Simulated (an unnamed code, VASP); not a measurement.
# CuF3: VASP beside the unnamed code, part 2 of 2

One calculation is typed for both programs; each brings its own data sets. How far apart do they land? Of the first pair: The structure shown is the start of the unnamed-code relaxation below; VASP solves that cell, so the two are compared at the walk's first step.

VASP 6.6.1 and the unnamed code.

So far: The starting structure; the unnamed code: relaxation, PBEsol; VASP: single point, PBEsol, start cell, pair 1.

### Step 4. Side by side

Known differences besides the potentials themselves: the unnamed code cuts the interaction across the vacuum, VASP repeats the sheet with a dipole correction (LDIPOL); the data sets hold 80 valence electrons in the unnamed code (on its default PAW (the set named soft_2) files) and 64 in VASP; the cutoff is 420 eV in the unnamed code and 520 eV in VASP; the unnamed code makes its cores anew for this functional, VASP keeps those of its PBE data sets. Total energies have different zeros and are not compared.

Forces (eV/Å; atoms numbered as in POSCAR):

| atom | unnamed code x, y, z | VASP x, y, z |
| --- | --- | --- |
| Cu1 | 0.000, 0.000, 0.000 | 0.000, 0.000, 0.000 |
| Cu2 | 0.000, 0.000, 0.000 | 0.000, 0.000, 0.000 |
| F3 | 0.642, 0.000, -1.152 | 0.596, 0.000, -1.074 |
| F4 | -0.321, 0.556, -1.152 | -0.298, 0.516, -1.074 |
| F5 | -0.321, -0.556, -1.152 | -0.298, -0.516, -1.074 |
| F6 | -0.642, 0.000, 1.152 | -0.596, 0.000, 1.074 |
| F7 | 0.321, -0.556, 1.152 | 0.298, -0.516, 1.074 |
| F8 | 0.321, 0.556, 1.152 | 0.298, 0.516, 1.074 |

The forces differ by 45 meV/Å r.m.s., which is 7.4 % of the r.m.s. force of 0.614 eV/Å (both taken over all components). Where the cell holds vacuum, a pressure given here is an average over it and none of the material.

### Step 5. Other set-ups

Further runs change the set-up of one program: the unnamed code's method, potentials or start, or VASP's data sets, cutoff or form of LDA. The table gives that difference for each run.

| run | r.m.s. force difference (meV/Å) |
| --- | --- |
| as above | 45 |
| VASP with the data sets Cu_sv_GW and F and a cutoff of 610 eV | 19 |

### Step 6. The unnamed code: relaxation, PBEsol

This run makes the geometry at which the two programs are then compared.

The structure compared here is the end of the unnamed-code relaxation.

This is the run of step 2 again, met here at its other cell.

### Step 7. VASP: single point, PBEsol, relaxed cell, pair 2

The same cell, functional, mesh and smearing now go to VASP, with its own data sets.

Input file INCAR:

```
SYSTEM = CuF3
PREC = Accurate
ENCUT = 520
EDIFF = 1E-06
NELM = 120
ISMEAR = -1
SIGMA = 0.02
LREAL = .FALSE.
ALGO = Normal
GGA = PS
NBANDS = 40
LASPH = .TRUE.
LORBIT = 11
LWAVE = .FALSE.
LCHARG = .FALSE.
ISIF = 2
LDIPOL = .TRUE.
IDIPOL = 3
DIPOL = 0.5 0.5 0.322
LVHAR = .TRUE.
GGA_COMPAT = .FALSE.
NELMDL = -8
KPAR = 2
```

Input file POSCAR:

```
CuF3
1.0
    5.1587832961      0.0000000000      0.0000000000
   -2.5793916480      4.4676373870      0.0000000000
    0.0000000000      0.0000000000     28.2912000029
Cu F
2 6
Direct
    0.3333333333      0.6666666667      0.3224606945
    0.6666666667      0.3333333333      0.3224606945
    0.3745621779      0.0000000000      0.3573881492
    0.0000000000      0.3745621779      0.3573881492
    0.6254378221      0.6254378221      0.3573881492
    0.6254378221      0.0000000000      0.2875332397
    0.0000000000      0.6254378221      0.2875332397
    0.3745621779      0.3745621779      0.2875332397
```

Input file KPOINTS:

```
Automatic mesh
0
Gamma
6 6 1
0 0 0
```

Potentials, in the order of the species: Cu and F (PBE family, release 64).

Launch:

```sh
mpirun -np 2 vasp_std
```

Numbers of over 12 decimals in the logs are rounded to 6 here.

The program printed:

```text
[banner, memory and clock lines left out]
running    2 mpi-ranks, on    1 nodes
[...]
[... a notice as in an earlier step ...]

 LDA part: xc-table for (Slater+PW92), standard interpolation
 POSCAR, INCAR and KPOINTS ok, starting setup
[...]
entering main loop
       N       E                     dE             d eps       ncg     rms          rms(c)
DAV:   1     0.771854570759E+03    0.77185E+03   -0.23094E+04   560   0.124E+03
DAV:   2     0.160280533199E+03   -0.61157E+03   -0.52944E+03   672   0.321E+02
DAV:   3    -0.298411654737E+02   -0.19012E+03   -0.18296E+03   864   0.202E+02
DAV:   4    -0.427581472411E+02   -0.12917E+02   -0.12683E+02   680   0.673E+01
[...]
DAV:  24    -0.299118231196E+02   -0.14130E-05   -0.27245E-07   416   0.114E-02    0.686E-04
DAV:  25    -0.299118262145E+02   -0.30949E-05   -0.28933E-07   344   0.873E-03    0.662E-04
DAV:  26    -0.299118270619E+02   -0.84740E-06   -0.15408E-07   360   0.632E-03
   1 F= -.29911827E+02 E0= -.29908246E+02  d E =-.716186E-02
```

Parts of OUTCAR (step 7):

```text
  Total        0.3740843      0.3740843      0.1823388      0.0000000      0.0000000      0.0000000
  in kB        0.9191861      0.9191861      0.4480362      0.0000000      0.0000000      0.0000000
  external PRESSURE =       0.7621361 kB  Pullay stress =       0.0000000 kB

 POSITION                                       TOTAL-FORCE (eV/Angst)
 -----------------------------------------------------------------------------------
     -0.00000      2.97842      9.12280        -0.000000      0.000000      0.000000
      2.57939      1.48921      9.12280        -0.000000      0.000000     -0.000000
      1.93229      0.00000     10.11094        -0.053806      0.000000      0.083991
     -0.96614      1.67341     10.11094         0.026903     -0.046598      0.083991
      1.61325      2.79423     10.11094         0.026903      0.046598      0.083991
      3.22650      0.00000      8.13466         0.053806      0.000000     -0.083991
     -1.61325      2.79423      8.13466        -0.026903      0.046598     -0.083991
      0.96614      1.67341      8.13466        -0.026903     -0.046598     -0.083991
 -----------------------------------------------------------------------------------
    total drift:                               -0.000000     -0.000000      0.000154

  FREE ENERGIE OF THE ION-ELECTRON SYSTEM (eV)
  ---------------------------------------------------
  free  energy   TOTEN  =       -29.9118270619 eV

  energy  without entropy=      -29.9046652016  energy(sigma->0) =      -29.90824613

[... 1 part as in an earlier step ...]

[... 2 further parts left out ...]
[key lines of the parts left out:]
E-fermi :  -7.7429
```

### Step 8. Comparison

What differs besides the data sets and the points named for the pairs above, as far as they apply: the data sets hold 80 valence electrons in the unnamed code (on its default PAW (the set named soft_2) files) and 64 in VASP. Total energies have different zeros and are not compared.

Forces (eV/Å; atoms numbered as in POSCAR):

| atom | unnamed code x, y, z | VASP x, y, z |
| --- | --- | --- |
| Cu1 | 0.000, 0.000, 0.000 | 0.000, 0.000, 0.000 |
| Cu2 | 0.000, 0.000, 0.000 | 0.000, 0.000, 0.000 |
| F3 | 0.000, 0.000, 0.000 | -0.054, 0.000, 0.084 |
| F4 | 0.000, 0.000, 0.000 | 0.027, -0.047, 0.084 |
| F5 | 0.000, 0.000, 0.000 | 0.027, 0.047, 0.084 |
| F6 | 0.000, 0.000, 0.000 | 0.054, 0.000, -0.084 |
| F7 | 0.000, 0.000, 0.000 | -0.027, 0.047, -0.084 |
| F8 | 0.000, 0.000, 0.000 | -0.027, -0.047, -0.084 |

The forces differ by 50 meV/Å r.m.s., where the r.m.s. force is 0.000 eV/Å in the unnamed code and 0.050 eV/Å in VASP: the atoms lie near their places of rest in the unnamed code, so a percentage would say little (all taken over all components). Where the cell holds vacuum, a pressure given here is an average over it and none of the material.

### Step 9. Outcome

| Quantity | Value |
| --- | --- |
| r.m.s. force difference (single point, PBEsol, start cell, pair 1) | 7.4 % of the r.m.s. force |
| r.m.s. force difference (single point, PBEsol, relaxed cell, pair 2) | 50 meV/Å |

In words: The r.m.s. force difference is 50 meV/Å (single point, PBEsol, relaxed cell, pair 2), beyond the 12 meV/Å picked in this series as the mark of a large difference. The data sets hold unlike numbers of valence electrons (80 in the unnamed code and 64 in VASP), so part of the differences may come from the potentials. Single point, PBEsol, start cell, pair 1, VASP with the data sets Cu_sv_GW and F and a cutoff of 610 eV: r.m.s. force difference goes from 45 to 19 meV/Å. What causes the difference of the single point, PBEsol, relaxed cell, pair 2 pair stays open here. How closely two codes agree says nothing of how well the functional describes the real material.

[Lines on the potential files, build, host, timing and source positions are cut from VASP's logs without a mark.]

[Logs are printed without paths, hosts, clocks, repeated set-up lines and the standing remarks that a program may print on its own settings, such as how far it seeks lower states.]

[Hosts, paths, dates, database ids (printed as entryN), source tags and the programs' standing remarks are cut or masked in the printed files.]

[VASP runs that did not converge can be left out without a line of their own.]
